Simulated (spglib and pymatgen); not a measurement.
## RhS$_{2}$ structure problem

This cell was written in a non-standard basis with a shifted origin.

```yaml
crystal:
  lattice:
    - [0.00000, 0.00000, 5.72973]
    - [5.72973, 5.72973, 0.00000]
    - [-5.72973, 0.00000, 5.72973]
  atoms:
    - { symbol: Rh, position: [0.86843, 0.29135, 0.01021] }
    - { symbol: Rh, position: [0.86843, 0.79135, 0.51021] }
    - { symbol: Rh, position: [0.86843, 0.29135, 0.51021] }
    - { symbol: Rh, position: [0.86843, 0.79135, 0.01021] }
    - { symbol: S, position: [0.47613, 0.18365, 0.01021] }
    - { symbol: S, position: [0.26073, 0.39905, 0.01021] }
    - { symbol: S, position: [0.04533, 0.89905, 0.22561] }
    - { symbol: S, position: [0.26073, 0.89905, 0.72561] }
    - { symbol: S, position: [0.26073, 0.18365, 0.51021] }
    - { symbol: S, position: [0.47613, 0.68365, 0.29481] }
    - { symbol: S, position: [0.47613, 0.39905, 0.51021] }
    - { symbol: S, position: [0.69153, 0.68365, 0.79481] }
```

Problem. Determine the space group and list the independent atoms.

Solution. Cubic, point group m-3, Pearson symbol cP12; the primitive cell holds 12 atoms. Sites, in one of the equivalent choices of origin:

Space group Pa-3 (No. 205); a = b = c = 5.7297 Å, α = β = γ = 90.00°

```json
[
 {"atom": "Rh", "site": "4a", "symmetry": ".-3.", "x": "0.0000", "y": "0.0000", "z": "0.0000"},
 {"atom": "S", "site": "8c", "symmetry": ".3.", "x": "0.3923", "y": "0.3923", "z": "0.3923"}
]
```

Coordinates from mp-22555 of the Materials Project (computed, not measured). (spglib and pymatgen; tolerance 0.01 Å.)
